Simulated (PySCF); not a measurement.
Gas-phase reaction: 2 (CH₃)₃SiH ⇌ 2 H₂CSiH₂ + 5 H₂ + C₄H₂

Computed with PySCF and rigid-rotor harmonic-oscillator thermochemistry at 1 bar. † marks an energy on the PBE0/def2-TZVP geometry and frequencies; other levels use their own. 6-31G* has spherical d functions here. All species are closed-shell singlets. B3LYP is the form with VWN-RPA correlation. H₂CSiH₂: computed as isolated molecules; such fragments, hydroxides, amides, oligomers or adducts are transient or little studied in the gas. The harmonic model lacks anharmonicity and excited electronic states, which grow with temperature; levels with a mode under 35 cm⁻¹ are left out. Internal rotation in (CH₃)₃SiH is treated as a harmonic vibration of one conformer, which makes the entropy rough.

| level | ΔE electronic, kJ | ΔH°(298 K), kJ | ΔS°(298 K), J/K | ΔG°(1200 K), kJ |
|---|---|---|---|---|
| B3LYP/6-31G* | 1282 | 1135 | 723 | 227 |
| HF/6-31G* | 1382 | 1229 | 720 | 322 |
| PBE/def2-SVP | 1310 | 1169 | 729 | 258 |
| PBE/def2-TZVP† | 1270 | 1126 | 726 | 216 |
| PBE0/def2-SVP† | 1417 | 1272 | 726 | 362 |
| PBE0/def2-TZVP | 1371 | 1226 | 726 | 316 |
| ωB97M-V/def2-TZVP† | 1338 | 1193 | 726 | 283 |
| ωB97X-V/def2-TZVP† | 1384 | 1240 | 726 | 330 |
ΔH° is lowest at PBE/def2-TZVP† and highest at PBE0/def2-SVP†. No reference value is set beside these.
